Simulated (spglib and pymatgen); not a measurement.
Nd(Mo3S4)2 in R-3

Space group R-3, hexagonal axes (No. 148); a = b = 9.163 Å, c = 11.491 Å, α = β = 90.00°, γ = 120.00°

| atom | site | symmetry | x | y | z |
|---|---|---|---|---|---|
| Nd | 3a | -3. | 0.0000 | 0.0000 | 0.0000 |
| Mo | 18f | 1 | 0.1584 | 0.1746 | 0.4037 |
| S | 6c | 3. | 0.0000 | 0.0000 | 0.2431 |
| S | 18f | 1 | 0.0430 | 0.3345 | 0.0828 |

Task: Describe the stacking of atomic layers parallel to (110) and the surface mesh of an ideal cut.

Result: Surface mesh 6.531 Å × 9.310 Å, angle 91.3°, area 60.79 Å². The stacking repeats (up to a lateral shift) every 4.581 Å. Layers (atoms within 0.1 Å grouped), per mesh:

| layer | height (Å) | atoms | gap to next (Å) |
|---|---|---|---|
| 1 | 0.01 | S2 | 0.20 |
| 2 | 0.20 | Mo | 0.39 |
| 3 | 0.59 | S | 0.26 |
| 4 | 0.86 | Mo | 0.22 |
| 5 | 1.08 | Mo | 0.65 |
| 6 | 1.73 | Nd S2 | 0.65 |
| 7 | 2.38 | Mo | 0.22 |
| 8 | 2.60 | Mo | 0.26 |
| 9 | 2.87 | S | 0.39 |
| 10 | 3.25 | Mo | 0.20 |
| 11 | 3.45 | S2 | 1.14 |

Structure: Materials Project mp-1103989, relaxed with DFT. By spglib and pymatgen, symprec 0.01 Å.
